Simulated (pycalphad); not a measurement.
Source of the numbers: pycalphad with the COST 507 light-alloy database (1999); pressure 1 atm. The database dates from 1999; later assessments differ in places, in temperatures and in the compounds included. Phase fractions are per mole of atoms.

Give the equilibrium state of Mg-4.29Zn-6.11Cu (at.%) at 670 K.


```
T = 670.00 K, P = 101325 Pa, N = 1 mol of atoms
G = -29480 J/mol, H = 7475 J/mol, S = 55.16 J/(mol K)  (SER reference)
chemical potentials (J/mol): Mg -26376, Zn -59583, Cu -53870
phase             fraction      x(Mg)      x(Zn)      x(Cu)
HCP_A3              0.8194     0.9956     0.0042   0.000171
LAVES_C15           0.1220     0.3371     0.3234     0.3395
CUMG2               0.0586     0.6667       none     0.3333
```

Give the equilibrium state of Mg-4.29Zn-6.11Cu (at.%) at 750 K.

LIQUID, fraction 0.533, with 7.6 Zn, 11.4 Cu at.%; HCP_A3, fraction 0.467, with 0.51 Zn, 0.03 Cu at.%.

Database names, with the compositions (at.%) that they take in these runs: LAVES_C15: Zn 32-36 Mg 33 Cu 30-34; CUMG2: Mg 67 Cu 33. HCP_A3 is hcp. An entry "none" or "no" means that the model of the phase leaves that element out.
